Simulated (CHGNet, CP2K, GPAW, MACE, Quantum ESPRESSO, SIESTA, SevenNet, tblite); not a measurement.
# Forces in CuH2SeO5 (P-1) (72 atoms), program by program

Aim: forces, pressure of CuH2SeO5 (P-1) (72 atoms) at one geometry, from other programs and methods, against plane-wave PBE.

Results are calculated, not measured.

In doubt: a PseudoDojo file used here is known to give poor structures and forces (SIESTA), which bears on pressures, cells, forces and phonons.

## 1. The cell

The cell holds 72 atoms (8 Cu, 16 H, 8 Se and 40 O), with edges of 10.25, 11.04 and 7.46 Å. Recipe: CuH2SeO5, space group P-1, structure from the Crystallography Open Database, 2 x 2 x 1 conventional cells; every coordinate displaced by a Gaussian of 0.02 Å; bonds to H set to neutron lengths (C-H 1.089, N-H 1.015, O-H 0.983, B-H 1.19 Å) where the listed ones are shorter. Then every atom was moved at random, 0.05 Å r.m.s. a Cartesian component (hydrogen 0.6 of that). The density is 3.88 g/cm³.

## 2. The reference input

Quantum ESPRESSO 7.5: Kohn-Sham DFT, PBE, SSSP efficiency 1.3.0 pseudopotentials, plane waves. Its input, pw.in:

```
&control
  calculation = 'scf'
  pseudo_dir = './pseudo'
  outdir = './tmp'
  disk_io = 'none'
  tprnfor = .true.
  tstress = .true.
/
&system
  ibrav = 0
  nat = 72
  ntyp = 4
  ecutwfc = 60
  ecutrho = 480
  nosym = .true.
  occupations = 'smearing'
  smearing = 'fd'
  degauss = 0.003675
/
&electrons
  conv_thr = 3.6e-07
  electron_maxstep = 100
  mixing_beta = 0.2
  mixing_mode = 'local-TF'
  diagonalization = 'david'
/
ATOMIC_SPECIES
Cu 63.546 Cu.upf
H 1.008 H.upf
Se 78.971 Se.upf
O 15.999 O.upf
CELL_PARAMETERS angstrom
10.25060 0.00000 0.00000
-1.37915 10.95553 0.00000
-2.12233 -2.09052 6.84352
ATOMIC_POSITIONS crystal
Cu 0.99268 0.24817 0.99933
Cu 0.26290 0.00907 0.51847
H 0.26603 0.34929 0.18290
H 0.23046 0.16022 0.81121
[... 66 atom lines left out ...]
O 0.59291 0.90487 0.55791
O 0.89818 0.58950 0.46259
K_POINTS gamma
```

```console
$ OMP_NUM_THREADS=1 mpirun -np 4 pw.x -in pw.in > output.txt
```

The job ended after 4 min (4 MPI ranks of Arm Neoverse V2, shared host; peak memory 2.2 GiB).

It converged with an r.m.s. force component of 2.1 eV/Å and a pressure of 8.5 GPa.

## 3. What was run beside it

- CHGNet: machine-learned potential, published weights.
- CP2K 2026.2: Gaussian basis with GTH pseudopotentials and a plane-wave density; labels give functional, basis (MOLOPT sets; SR short-range, UZH the newer set with its own potentials), grid cutoff/relative cutoff and solver (OT: orbital transformation; TRS4, TC2, SIGN: linear-scaling purification with its sparsity filter), or its built-in tight binding.
- GPAW 26.7.0: PAW with atomic orbitals (LCAO), plane waves or a real-space grid of spacing h.
- MACE: machine-learned potential, published weights.
- Quantum ESPRESSO 7.5: plane waves; labels (QE) give functional, pseudopotential set and cutoffs of waves/density.
- SIESTA 5.4.2: numerical atomic orbitals, whose automatically made sets are far from complete, with PseudoDojo norm-conserving potentials that we converted to its format (checked against plane waves on the same files for H, C, O, Si, Ge and Ca alone); labels give functional, basis size, energy shift and mesh cutoff.
- SevenNet: machine-learned potential, published weights.
- tblite 0.8.0: extended tight binding, driven from Python.

All use the same cell and atoms, and the electronic-structure runs the same k-mesh.

## 4. Side by side

Differences are against the reference: forces as r.m.s. over components, share as that over the reference's r.m.s. force, slope as the fitted ratio of a run's forces to the reference's.

| run | Δ force, r.m.s. (meV/Å) | share (%) | slope | Δ pressure (GPa) | cores | CPU time | memory (GiB) |
| --- | --- | --- | --- | --- | --- | --- | --- |
| reference | - | - | - | - | 4 | 16 min | 2.2 |
| CHGNet 0.3.0 potential | 208 | 10.1 | 1.023 | 0.587 | 1 | - | - |
| CP2K PBE, DZVP-MOLOPT-SR, 1120/50 Ry, diagonalisation | 249 | 12.1 | 1.033 | 3.53 | 2 | - | - |
| CP2K PBE, DZVP-MOLOPT-SR, 560/50 Ry, diagonalisation (coarse) | 251 | 12.2 | 1.034 | 3.54 | 2 | - | - |
| CP2K PBE, DZVP-MOLOPT-SR, 800/50 Ry, diagonalisation | 249 | 12.1 | 1.033 | 3.53 | 4 | - | - |
| CP2K PBE, DZVP-UZH, 800/50 Ry, diagonalisation | 287 | 13.9 | 1.051 | 3.74 | 4 | - | - |
| CP2K PBE, SZV-MOLOPT-SR, 800/50 Ry, diagonalisation (coarse) | 2912 | 141 | 1.628 | 29.0 | 2 | - | - |
| GPAW PBE, LCAO dzp, h 0.18 Å | 446 | 21.6 | 1.119 | - | 1 | - | - |
| GPAW PBE, LCAO dzp, h 0.18 Å, other mixer settings | 447 | 21.7 | 1.119 | - | 2 | - | - |
| GPAW PBE, LCAO dzp, h 0.25 Å (coarse) | 722 | 35.0 | 1.109 | - | 1 | - | - |
| MACE MP-0b3 medium potential | 133 | 6.48 | 1.035 | 0.471 | 1 | - | - |
| QE PBE, sssp-1.3.0-efficiency, 35/280 Ry (coarse) | 44.6 | 2.17 | 1.006 | -12.2 | 2 | 7.6 min | 0.95 |
| SIESTA PBE, DZP, shift 0.01 Ry, mesh 500 Ry | 1095 | 53.1 | 1.172 | 8.71 | 2 | - | - |
| SIESTA PBE, DZP, shift 0.02 Ry, mesh 500 Ry | 969 | 47.0 | 1.165 | 1.11 | 2 | - | - |
| SIESTA PBE, SZP, shift 0.01 Ry, mesh 500 Ry (coarse) | 1841 | 89.4 | 1.363 | 12.9 | 2 | - | - |
| SevenNet l3i5 potential | 131 | 6.35 | 1.024 | 0.466 | 1 | - | - |
| tblite GFN1-xTB | 1260 | 61.2 | 0.635 | -10.2 | 1 | - | - |

Rows marked coarse were listed beforehand as settings not expected to be converged; some can still land near the reference.

Runs without a result: CP2K PBE+rVV10L, DZVP-MOLOPT-SR, 800/50 Ry, diagonalisation (stopped at the start).

CPU time is summed over cores on shared hosts, so it is rough.

## 5. Findings

Forces lie from 2.2 % (QE PBE, sssp-1.3.0-efficiency, 35/280 Ry, coarse) to 141 % (CP2K PBE, SZV-MOLOPT-SR, 800/50 Ry, diagonalisation, coarse) of the reference's r.m.s. force of 2.1 eV/Å away from it. The PBE runs in local orbitals, coarse settings apart, differ by 12 % (CP2K PBE, DZVP-MOLOPT-SR, 800/50 Ry, diagonalisation) to 53 % (SIESTA PBE, DZP, shift 0.01 Ry, mesh 500 Ry); basis, grid and potentials can all enter. Tight binding differs by 61 % (tblite GFN1-xTB); it is another model, with fitted parameters of its own, and the xTB methods hold dispersion. Machine-learned potentials differ by 6.3 % (SevenNet l3i5 potential) to 10 % (CHGNet 0.3.0 potential); they were trained on other programs' data.

Runs with settings chosen to be coarse differ by 2.2 % (QE PBE, sssp-1.3.0-efficiency, 35/280 Ry) to 141 % (CP2K PBE, SZV-MOLOPT-SR, 800/50 Ry, diagonalisation), their programs' other errors included. GPAW PBE, LCAO dzp, h 0.18 Å, other mixer settings stiffens the forces by a factor of 1.12 while following their directions (correlation 0.987); the slopes of the 3 GPAW runs lie between 1.11 and 1.12. From CP2K PBE, DZVP-MOLOPT-SR, 560/50 Ry, diagonalisation to the finer CP2K PBE, DZVP-MOLOPT-SR, 1120/50 Ry, diagonalisation the share goes from 12.2 to 12.1 %, so the grid isn't what parts these runs from the reference. From GPAW PBE, LCAO dzp, h 0.25 Å to the finer GPAW PBE, LCAO dzp, h 0.18 Å, other mixer settings the share falls from 35 to 22 %. Pressures at PBE, coarse settings apart, lie +1.11 to +8.71 GPa from the reference's. A pressure off by over 25 GPa (CP2K PBE, SZV-MOLOPT-SR, 800/50 Ry, diagonalisation) is no usable stress for this cell.

Caveats: Periodic xTB results under one method name differ between programs and library versions. With short bonds to hydrogen, sets of potentials differ among themselves by several per cent in forces even at converged cutoffs, so the reference isn't exact here either. The potentials hold different valence shells: 392 electrons in the reference, 536 in SIESTA; this bears on differences. The reference's pressure holds the uncorrected Pulay stress of its 60 Ry basis, so small pressure differences may be the reference's own error. A potential file of the SIESTA runs is in doubt, which bears on their forces and pressure. Machine-learned potentials mimic data converged in k, so the reference's own k-point error enters their differences. The reference's stress is far from hydrostatic: its diagonal is 12.9, 4.5, 8.3 GPa, compression counted positive. The published positions, changed by the recipe (random displacements or longer bonds to H), lie far from the minimum at this level of theory. The runs have no spin polarisation, so moments on Cu can't form, and no Hubbard term. The electronic-structure runs sample only Γ, in a cell whose shortest periodic width is 7 Å, which is coarse for a cell with partly filled levels. The reference's pressure of 8.5 GPa reflects the volume that the recipe set, positions that aren't this level's minimum and the coarse k-sampling. Spin–orbit coupling is left out. Where levels are smeared, the DFT runs use Fermi–Dirac occupations at 580 K (0.05 eV), and energies are free energies. The atoms were displaced at random, and shares hang on the size of the forces that this gives. The reference's cutoffs and mesh weren't converged further here.

[Logs are printed without paths, hosts, clocks, repeated set-up lines and the standing remarks that a program may print on its own settings, such as how far it seeks lower states.]

[Hosts, paths, dates, database ids (printed as entryN), source tags and the programs' standing remarks are cut or masked in the printed files.]

[Cells were taken only where this reference lay near another plane-wave run.]
